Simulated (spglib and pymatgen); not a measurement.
## SrAl2 in Fd-3m

Space group Fd-3m, origin choice 1 (No. 227); a = b = c = 8.2575 Å, α = β = γ = 90.00°

```tsv
atom	site	symmetry	x	y	z
Sr	8a	-43m	0.0000	0.0000	0.0000
Al	16d	.-3m	0.6250	0.6250	0.6250
```

**Question.** Expand the sites to the full conventional cell.

**Answer.** 24 atoms, in fractional coordinates:

```csv
atom,x,y,z
Sr,0.0000,0.0000,0.0000
Sr,0.0000,0.5000,0.5000
Sr,0.2500,0.2500,0.2500
Sr,0.2500,0.7500,0.7500
Sr,0.5000,0.0000,0.5000
Sr,0.5000,0.5000,0.0000
Sr,0.7500,0.2500,0.7500
Sr,0.7500,0.7500,0.2500
Al,0.1250,0.1250,0.6250
Al,0.1250,0.3750,0.8750
Al,0.1250,0.6250,0.1250
Al,0.1250,0.8750,0.3750
Al,0.3750,0.1250,0.8750
Al,0.3750,0.3750,0.6250
Al,0.3750,0.6250,0.3750
Al,0.3750,0.8750,0.1250
Al,0.6250,0.1250,0.1250
Al,0.6250,0.3750,0.3750
Al,0.6250,0.6250,0.6250
Al,0.6250,0.8750,0.8750
Al,0.8750,0.1250,0.3750
Al,0.8750,0.3750,0.1250
Al,0.8750,0.6250,0.8750
Al,0.8750,0.8750,0.6250
```

The structure is the DFT-relaxed one (GGA, GGA+U or r2SCAN) of Materials Project entry mp-1638. Worked out with spglib and pymatgen to 0.01 Å.
